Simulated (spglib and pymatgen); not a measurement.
```
CELL_PARAMETERS angstrom
      6.17386     0.00000     0.00000
     -3.08693     5.34672     0.00000
      0.00000     0.00000     4.58746
ATOMIC_POSITIONS crystal
  Er 0.33333 0.66667 0.75000
  Er 0.66667 0.33333 0.25000
  Al 0.14780 0.29560 0.25000
  Al 0.85220 0.70440 0.75000
  Al 0.85220 0.14780 0.75000
  Al 0.14780 0.85220 0.25000
  Al 0.70440 0.85220 0.25000
  Al 0.29560 0.14780 0.75000
```

### Question
Determine the space group and list the independent atoms.

### Answer
Hexagonal, point group 6/mmm, Pearson symbol hP8; the primitive cell holds 8 atoms. Sites, in one of the equivalent choices of origin:

Space group P6₃/mmc (No. 194); a = b = 6.1739 Å, c = 4.5875 Å, α = β = 90.00°, γ = 120.00°

```
atom  site  symmetry       x       y       z
----  ----  --------  ------  ------  ------
Er      2d      -6m2  0.6667  0.3333  0.2500
Al      6h       mm2  0.1478  0.2956  0.2500
```

Structure: Materials Project mp-1184171, relaxed with DFT. Analysis: spglib and pymatgen, 0.01 Å.
